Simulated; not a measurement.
# (SrS)1(AgBr)3 [001] superlattice, started as rocksalt type: phonons and vibrational spectra, part 2 of 3

How does (SrS)1(AgBr)3 [001] superlattice, started as rocksalt type vibrate, and is this structure a minimum?

DFT PBEsol, scalar-relativistic, plane waves, PAW.

So far. Step 4 (Relaxing to small forces for the phonons): The largest force component left is 0.47 meV/Å and the pressure is 0.000 GPa, within the tolerances set. The cell now holds 23.86 Å³/atom. The relaxed cell has a = 4.091, c = 11.403 Å (conventional setting).

The structure was built from a prototype and need not be the compound's stable phase.

### Step 5. Modes at Γ

The zone centre is the only wavevector solved here; it holds the modes that light can see, as far as symmetry allows. The response to a homogeneous field gives the Born charges and the dielectric tensor, and its change with displacement the Raman tensors.

input.yaml reads:

```yaml
crystal:
  lattice:
    - [2.893101, 2.893101, 0.0]
    - [-2.893101, 2.893101, 0.0]
    - [0.0, 0.0, 11.4029325882]
  atoms:
    - { symbol: Ag, position: [0.5, 0.5, 0.225290575] }
    - { symbol: Ag, position: [0.0, 0.0, 0.5] }
    - { symbol: Ag, position: [0.5, 0.5, 0.774709425] }
    - { symbol: Br, position: [0.0, 0.0, 0.2632486427] }
    - { symbol: Br, position: [0.5, 0.5, 0.5] }
    - { symbol: Br, position: [0.0, 0.0, 0.7367513573] }
    - { symbol: S, position: [0.5, 0.5, 0.0] }
    - { symbol: Sr, position: [0.0, 0.0, 0.0] }
kpoints:
  mp_grid: { grid: [8, 8, 4] }
hamiltonian:
  xc: pbesol
scf:
  occupations: { method: fixed }
output:
  eigenvalues: true
phonons:
  method: dfpt
  dielectric: true
  rigid_motions: translations
  raman: true
```

The run is started by

```
dft run input.yaml --threads 8 --pin off --max-ram 14336MiB --backend cpu --events-out ev --progress --plain --runs-dir out
```

Numbers of over 12 decimals in the logs are rounded to 6 here.

The log of the run:

```text
[...]
Crystal: 8 atoms, lattice volume = 190.886 Å³
Basis set: ecut = 420 eV, 3719 PW (Γ), exchange–correlation on 60×60×160 points (8 copies of the dense FFT grid, shifted against one another)
Bands: 57, of which v1, the nominal top of the filled ones, is band 47 counted from 1 (46 counted from 0)
Symmetry: 16 space group operations
k-points: 78 of 256 (irreducible under 2 space group operations, time reversal used)
[...]
SCF iter   1: F=—  HF=-35159.369571 eV  |F-HF|=—  |Δ(HF+E_count)|=         —  Δρ=5.50e-3  dr2=6.59e-2  ethr=1.77e-3  ⟨swp⟩=5.3  Hψ=16189  notcnv=0  defer=535
[...]
SCF iter  10: F=-35159.353389 eV  HF=-35159.353389 eV  |F-HF|=0.00e0  |Δ(HF+E_count)|=  2.04e-10  Δρ=1.15e-7  dr2=4.74e-11  ethr=1.00e-12  ⟨swp⟩=19.0  Hψ=35852  notcnv=0
SCF 1 converged in 10 iterations: F = -35159.353389 eV  dr2 = 4.74e-11
[...]
DFPT response loops at Γ: preconditioner auto → Resta (q_TF=auto, 2.424 Å⁻¹)  ε∞=11.4 (no band partly filled); β = 1.00, the filter's whole step (`scf.mixing.beta` (0.50) is not read by the response loops at its default; to damp them type it under 1.00, their step now; it binds the ground state too); Broyden in place of MSR1
── the response to a field inside a basis, on 8×8×4 k-points: an SCF that follows is theirs, and a resumed run solves both again ──
Bands: 48, of which v1, the nominal top of the filled ones, is band 47 counted from 1 (46 counted from 0)
k-points: 20
[...]
Eigensolver: Dense (20 Hₖ)
SCF iter   1: F=—  HF=-35159.059955 eV  |F-HF|=—  |Δ(HF+E_count)|=         —  Δρ=6.10e-4  dr2=2.96e-4  ethr=1.00e-1
[...]
SCF iter   8: F=-35159.059977 eV  HF=-35159.059977 eV  |F-HF|=3.64e-11  |Δ(HF+E_count)|=  3.35e-10  Δρ=1.00e-7  dr2=2.51e-11  ethr=1.00e-12
SCF 1 converged in 8 iterations: F = -35159.059977 eV  dr2 = 2.51e-11
[...]
WARN: field response: ε∞ stands inside a basis, on 8×8×4 points; the force constants stand on the 8×8×4 k-mesh, whose period is 13.40 times the interband length at k = (0.0000, 0.0000, 0.0000), direct gap 1.354 eV, under 14: take them and everything formed from them as unconverged, and compare with a denser kpoints.mp_grid
SCF converged after 10 iterations
Free energy (F): -35159.353389 eV
[...]
Internal energy: -35159.353389 eV  (E = F + TS)
E sigma→0 (E₀):  -35159.353389 eV
Fermi energy:    8.188438 eV
[...]
--- Band table (eV; the first three rows and the last of 78) ---
  k-point 0: bands = [... 43 lower, 6.2566, 6.7368, 7.2934, 7.2934, 8.6470, 10.2486, 10.3320, 11.2912, ... 6 higher]
  k-point 1: bands = [... 43 lower, 6.2103, 6.7318, 7.2963, 7.2963, 9.0310, 10.2486, 10.4821, 10.8203, ... 6 higher]
  k-point 2: bands = [... 43 lower, 6.2073, 6.7308, 7.2992, 7.2992, 9.7198, 10.0647, 10.2486, 10.6648, ... 6 higher]
  k-point 77: bands = [... 43 lower, 6.5245, 6.5252, 6.8096, 6.8096, 10.2426, 10.5193, 11.0902, 11.4888, ... 6 higher]
--- Phonons (Γ-DFPT): 12 representative perturbations + reference, on 78 of 256 k-points (Σ response iterations 40) ---
  k mesh reduced under 2 symmetry operations, with k and −k counted as one. Each operation leaves every solved perturbation unchanged. A smaller set is not considered because the run solves the response to a homogeneous field
  ASR residual: 1.221e-4 → 0.000e0 eV/Å²; symmetrization residual: 8.486e-6 eV/Å²
  ASR residual per site (eV/Å²): 2.83e-6 6.84e-5 2.83e-6 1.40e-5 2.68e-5 1.40e-5 1.45e-5 1.22e-4
  Γ frequencies (cm⁻¹): 0.00 0.00 0.00 17.99 17.99 23.80 29.90 29.90 34.84 34.84 61.12 61.12 66.53 68.82 68.82 79.73 90.71 90.71 116.38 145.11 168.45 233.30 234.48 234.48
  ε∞ (high-frequency dielectric tensor):
        6.013204    -0.000000     0.000000
       -0.000000     6.013204     0.000000
        0.000000     0.000000     6.348555
  ε⁰ (static dielectric tensor: ions relaxed, cell fixed):
       25.731115     0.000000    -0.000000
        0.000000    25.731115    -0.000000
       -0.000000    -0.000000    33.418616
  ε⁰ − ε∞ (ionic part):
       19.717911     0.000000    -0.000000
        0.000000    19.717911    -0.000000
       -0.000000    -0.000000    27.070061
  softest optical mode at Γ: 17.99 cm⁻¹; the repairs (sum rule, projections) moved no ω² at Γ by more than (1.45 cm⁻¹)²
  Born effective charges Z* (e; rows j = field, columns β = displacement):
    site 0:
         1.40859    0.00000    0.00000
         0.00000    1.40859    0.00000
        -0.00000    0.00000    1.48141
    site 1:
         1.55982    0.00000   -0.00000
         0.00000    1.55982    0.00000
         0.00000    0.00000    1.37799
    site 2:
         1.40859    0.00000   -0.00000
         0.00000    1.40859   -0.00000
         0.00000    0.00000    1.48141
    site 3:
        -1.56862    0.00000   -0.00000
         0.00000   -1.56862   -0.00000
        -0.00000    0.00000   -1.47362
    site 4:
        -1.55428   -0.00000   -0.00000
        -0.00000   -1.55428    0.00000
         0.00000    0.00000   -1.77245
    site 5:
        -1.56862   -0.00000    0.00000
         0.00000   -1.56862    0.00000
         0.00000   -0.00000   -1.47362
    site 6:
        -2.24129    0.00000   -0.00000
        -0.00000   -2.24129    0.00000
         0.00000    0.00000   -1.67597
    site 7:
         2.55582    0.00000   -0.00000
         0.00000    2.55582    0.00000
         0.00000    0.00000    2.05484
  Z* charge neutrality: 3.922e-2 e pre-enforcement
  solved inside a basis spanned on kpoints, on 8×8×4 k-points transformed towards the longest dipole: ε∞ is read to err by 3.4e-2, Z* by 2.9e-2 e (field_mesh: kpoints solves on kpoints); Z* is corrected for what the basis lacks
  Raman tensors (in the event stream and the table raman_tensors.tsv): an entry may err by 1.7e0 Å², one of the second-order susceptibility by 7.1e-19 pm/V (basis, points and sum rule); their sum over the sites missed zero by 3.553e-15 Å² ahead of its enforcement
  optical modes at Γ without the LO–TO term, one row a degenerate level:
      ω (cm⁻¹)  modes    IR ((D/Å)²/amu)  static Raman (Å⁴/amu)  depolarisation
         17.99      2             0.4625                 0.0000               —
         23.80      1             1.2030                 0.0000               —
         29.90      2             0.0000                 3.0277           0.750
         34.84      2             0.0257                 0.0000               —
         61.12      2             7.0380                 0.0000               —
         66.53      1             0.7228                 0.0000               —
         68.82      2             0.0000                 4.7838           0.750
         79.73      1             0.0000                 1.7872           0.273
         90.71      2             0.1026                 0.0000               —
        116.38      1             0.1052                 0.0000               —
        145.11      1             0.0000               101.5939           0.404
        168.45      1             2.5695                 0.0000               —
        233.30      1             2.0384                 0.0000               —
        234.48      2            10.0159                 0.0000               —
  optical modes at Γ + LO–TO along q̂ = [1.0000, 0.0000, 0.0000]:
      ω (cm⁻¹)  modes    IR ((D/Å)²/amu)  static Raman (Å⁴/amu)  depolarisation
         17.99      1             0.2313                 0.0000               —
         21.39      1             0.0219                 0.0000               —
         23.80      1             1.2030                 0.0000               —
         29.90      2             0.0000                 3.0277           0.750
         34.84      1             0.0128                 0.0000               —
         34.94      1             0.0012                 0.0000               —
         61.12      1             3.5190                 0.0000               —
         66.53      1             0.7228                 0.0000               —
         68.82      2             0.0000                 4.7838           0.750
         79.73      1             0.0000                 1.7872           0.273
         89.38      1             0.2636                 0.0000               —
         90.71      1             0.0513                 0.0000               —
         98.58      1             2.2861                 0.0000               —
        116.38      1             0.1052                 0.0000               —
        145.11      1             0.0000               101.5939           0.404
        168.45      1             2.5695                 0.0000               —
        233.30      1             2.0384                 0.0000               —
        234.48      1             5.0080                 0.0000               —
        255.91      1             6.2497                 0.0000               —
  optical modes at Γ + LO–TO along q̂ = [0.0000, 1.0000, 0.0000]:
      ω (cm⁻¹)  modes    IR ((D/Å)²/amu)  static Raman (Å⁴/amu)  depolarisation
         17.99      1             0.2313                 0.0000               —
         21.39      1             0.0219                 0.0000               —
         23.80      1             1.2030                 0.0000               —
         29.90      2             0.0000                 3.0277           0.750
         34.84      1             0.0128                 0.0000               —
         34.94      1             0.0012                 0.0000               —
         61.12      1             3.5190                 0.0000               —
         66.53      1             0.7228                 0.0000               —
         68.82      2             0.0000                 4.7838           0.750
         79.73      1             0.0000                 1.7872           0.273
         89.38      1             0.2636                 0.0000               —
         90.71      1             0.0513                 0.0000               —
         98.58      1             2.2861                 0.0000               —
        116.38      1             0.1052                 0.0000               —
        145.11      1             0.0000               101.5939           0.404
        168.45      1             2.5695                 0.0000               —
        233.30      1             2.0384                 0.0000               —
        234.48      1             5.0080                 0.0000               —
        255.91      1             6.2497                 0.0000               —
  optical modes at Γ + LO–TO along q̂ = [0.0000, 0.0000, 1.0000]:
      ω (cm⁻¹)  modes    IR ((D/Å)²/amu)  static Raman (Å⁴/amu)  depolarisation
         17.99      2             0.4625                 0.0000               —
         29.90      2             0.0000                 3.0277           0.750
         34.84      2             0.0257                 0.0000               —
         42.26      1             0.3519                 0.0000               —
         61.12      2             7.0380                 0.0000               —
         68.82      2             0.0000                 4.7838           0.750
         76.45      1             0.7863                 0.0000               —
         79.73      1             0.0000                 1.7872           0.273
         90.71      2             0.1026                 0.0000               —
        117.10      1             0.0865                 0.0000               —
        145.11      1             0.0000               101.5939           0.404
        180.85      1             2.2453                 0.0000               —
        234.48      2            10.0159                 0.0000               —
        242.85      1             3.1689                 0.0000               —
```

The job ended after 6.9 min (8 threads of Arm Neoverse V2, shared host; peak memory 3.6 GiB; 50 min of CPU time).

Reading the cycles: dr2 is the Hartree energy of the density residual (eV), the measure of convergence; HF is the Harris–Foulkes estimate of the energy, which meets the free energy F at convergence.

This step gave:

```yaml
sum_rule_residual_before_enforcement: 1.22e-4 eV/Å²
miss_of_the_charge_sum_rule: 0.03922 e
estimated_error_of_the_dielectric_tensor: 0.03395
estimated_error_of_the_born_charges: 0.02864 e
point_group: 4/mmm
highest_optical_mode_at_the_zone_centre_no_lo_to_term: 234.5 cm⁻¹
lowest_optical_zone_centre_mode: 17.99 cm⁻¹
mean_high_frequency_dielectric_constant: 6.125
largest_born_charge_third_of_the_trace: 2.389 e
mean_static_dielectric_constant: 28.29
top_of_the_zone_centre_spectrum_with_the_field: 255.9 cm⁻¹
```

Without the LO-TO term. Patterns of degenerate modes are one choice out of their space. Modes at Γ, with each element's share of the kinetic energy:

```
mode  frequency (cm⁻¹)  symmetry  Ag %  Br %  S %  Sr %
   1               0.0  acoustic    47    35    5    13
   2               0.0  acoustic    47    35    5    13
   3               0.0  acoustic    47    35    5    13
   4              18.0        Eu    76    16    2     6
   5              18.0        Eu    76    16    2     6
   6              23.8       A2u    58    39    2     1
   7              29.9        Eg    78    22    0     0
   8              29.9        Eg    78    22    0     0
   9              34.8        Eu    30     2   16    52
  10              34.8        Eu    30     2   16    52
  11              61.1        Eu    32    62    1     5
  12              61.1        Eu    32    62    1     5
  13              66.5       A2u    19    61    0    20
  14              68.8        Eg    22    78    0     0
  15              68.8        Eg    22    78    0     0
  16              79.7       A1g    99     1    0     0
  17              90.7        Eu    14    85    0     0
  18              90.7        Eu    14    85    0     0
  19             116.4       A2u    62     3    1    34
  20             145.1       A1g     1    99    0     0
  21             168.4       A2u     8    60    1    31
  22             233.3       A2u     6     2   91     0
  23             234.5        Eu     0     0   76    24
  24             234.5        Eu     0     0   76    24
```

Displacements in mode 5 (18.0 cm⁻¹), the largest set to 1:
```
Ag1  0.00 -0.22  0.00
Ag2  0.01  1.00  0.00
Ag3  0.00 -0.22  0.00
Br4  0.00 -0.31  0.00
Br5  0.00  0.35  0.00
Br6  0.00 -0.31  0.00
S7   0.00 -0.33  0.00
Sr8  0.00 -0.33  0.00
```

Displacements in mode 10 (34.8 cm⁻¹), the largest set to 1:
```
Ag1  0.00 -0.48  0.00
Ag2  0.00  0.09  0.00
Ag3  0.00 -0.48  0.00
Br4  0.00 -0.14  0.00
Br5  0.00 -0.01  0.00
Br6  0.00 -0.14  0.00
S7   0.00  0.93  0.00
Sr8  0.00  1.00  0.00
```

Optical modes at the zone centre, without and with the macroscopic field of the longitudinal modes; each column is sorted by frequency, so a row need not hold one and the same mode. Modes with and without the field, by row:

```
rank among optical modes  no field (cm⁻¹)  q along (1, 0, 0) (cm⁻¹)  q along (0, 0, 1) (cm⁻¹)
                       1               18                        18                        18
                       2               18                      21.4                        18
                       3             23.8                      23.8                      29.9
                       4             29.9                      29.9                      29.9
                       5             29.9                      29.9                      34.8
                       6             34.8                      34.8                      34.8
                       7             34.8                      34.9                      42.3
                       8             61.1                      61.1                      61.1
                       9             61.1                      66.5                      61.1
                      10             66.5                      68.8                      68.8
                      11             68.8                      68.8                      68.8
                      12             68.8                      79.7                      76.5
                      13             79.7                      89.4                      79.7
                      14             90.7                      90.7                      90.7
                      15             90.7                      98.6                      90.7
                      16            116.4                     116.4                     117.1
                      17            145.1                     145.1                     145.1
                      18            168.4                     168.4                     180.8
                      19            233.3                     233.3                     234.5
                      20            234.5                     234.5                     234.5
                      21            234.5                     255.9                     242.8
```

Born charge (rows field, columns displacement) (e), principal values of the symmetric part by kind of site:

```
atom  atoms with these values    low  middle   high   mean
 Ag1                        2   1.41    1.41   1.48   1.43
 Ag2                        1   1.38    1.56   1.56   1.50
 Br4                        2  -1.57   -1.57  -1.47  -1.54
 Br5                        1  -1.77   -1.55  -1.55  -1.63
  S7                        1  -2.24   -2.24  -1.68  -2.05
 Sr8                        1   2.05    2.56   2.56   2.39
```

In full for Ag1:

```
1.41 0.00 0.00
0.00 1.41 0.00
0.00 0.00 1.48
```

High-frequency dielectric tensor:

```
6.01 0.00 0.00
0.00 6.01 0.00
0.00 0.00 6.35
```

Static dielectric tensor (ions relaxed, fixed cell):

```
25.73  0.00  0.00
 0.00 25.73  0.00
 0.00  0.00 33.42
```

Transverse modes. Infrared lines, with heights relative to the strongest:

```
position (cm⁻¹)  relative intensity
             18                 4.6
             24                  12
             30                 0.0
             35                 0.3
             61                  70
             66                 7.2
             69                 0.0
             80                 0.0
             91                 1.0
            116                 1.1
            145                 0.0
            168                  26
            233                  20
            234                 100
```

(Part 2 of 3 ends here.)

[Logs are printed without paths, hosts, clocks, repeated set-up lines and the standing remarks that a program may print on its own settings, such as how far it seeks lower states.]

[Hosts, paths, dates, database ids (printed as entryN), source tags and the programs' standing remarks are cut or masked in the printed files.]
